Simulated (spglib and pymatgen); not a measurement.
Space group Cmcm (No. 63); a = 4.402 Å, b = 17.164 Å, c = 4.177 Å, α = β = γ = 90.00°

```json
[
 {"atom": "Sr", "site": "4c", "symmetry": "m2m", "x": "0.0000", "y": "0.1076", "z": "0.7500"},
 {"atom": "Ni", "site": "4c", "symmetry": "m2m", "x": "0.0000", "y": "0.6823", "z": "0.2500"},
 {"atom": "Ge", "site": "4c", "symmetry": "m2m", "x": "0.0000", "y": "0.5435", "z": "0.2500"},
 {"atom": "Ge", "site": "4c", "symmetry": "m2m", "x": "0.0000", "y": "0.2508", "z": "0.2500"}
]
```

Task: Expand the sites to the full conventional cell.

Result: 16 atoms, in fractional coordinates:

```json
[
 {"atom": "Sr", "x": "0.0000", "y": "0.1076", "z": "0.7500"},
 {"atom": "Sr", "x": "0.0000", "y": "0.8924", "z": "0.2500"},
 {"atom": "Sr", "x": "0.5000", "y": "0.3924", "z": "0.2500"},
 {"atom": "Sr", "x": "0.5000", "y": "0.6076", "z": "0.7500"},
 {"atom": "Ni", "x": "0.0000", "y": "0.3177", "z": "0.7500"},
 {"atom": "Ni", "x": "0.0000", "y": "0.6823", "z": "0.2500"},
 {"atom": "Ni", "x": "0.5000", "y": "0.1823", "z": "0.2500"},
 {"atom": "Ni", "x": "0.5000", "y": "0.8177", "z": "0.7500"},
 {"atom": "Ge", "x": "0.0000", "y": "0.4565", "z": "0.7500"},
 {"atom": "Ge", "x": "0.0000", "y": "0.5435", "z": "0.2500"},
 {"atom": "Ge", "x": "0.5000", "y": "0.0435", "z": "0.2500"},
 {"atom": "Ge", "x": "0.5000", "y": "0.9565", "z": "0.7500"},
 {"atom": "Ge", "x": "0.0000", "y": "0.2508", "z": "0.2500"},
 {"atom": "Ge", "x": "0.0000", "y": "0.7492", "z": "0.7500"},
 {"atom": "Ge", "x": "0.5000", "y": "0.2492", "z": "0.7500"},
 {"atom": "Ge", "x": "0.5000", "y": "0.7508", "z": "0.2500"}
]
```

Coordinates from mp-13513 of the Materials Project (computed, not measured). (spglib and pymatgen; tolerance 0.01 Å.)
